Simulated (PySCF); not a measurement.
Gas-phase reaction: 2 GeF₂ + 2 O = Ge₂O₂ + 4 F

Computed with PySCF and rigid-rotor harmonic-oscillator thermochemistry at 1 bar. † marks an energy on the PBE0/def2-TZVP geometry and frequencies. MP2 and CCSD(T) freeze the core. Open shells (unrestricted): O (multiplicity 3), F (multiplicity 2); the rest are closed-shell singlets. Spin-orbit splitting is ignored; it lowers the true energy and changes the entropy of O, F. B3LYP is the form with VWN-RPA correlation. Ge: all electrons, no relativistic terms. Ge₂O₂: computed as isolated molecules; such fragments, hydroxides, amides, oligomers or adducts are transient or little studied in the gas. MP2 isn't extrapolated to the basis-set limit. CCSD(T) isn't extrapolated to the basis-set limit.

CCSD(T)/def2-SVP† gives ΔH°(298 K) = 574 kJ.

Problem. What do MP2/def2-TZVPP†, B3LYP/def2-TZVP†, CCSD(T)/def2-TZVPP† give?

Solution. MP2/def2-TZVPP†: 606 kJ; B3LYP/def2-TZVP†: 616 kJ; CCSD(T)/def2-TZVPP†: 582 kJ. For scale, ΔH°(298 K) is 574 kJ at this level, 603 kJ at ωB97M-V/def2-TZVP†, and runs from 5 to 683 kJ over the 20 levels computed.
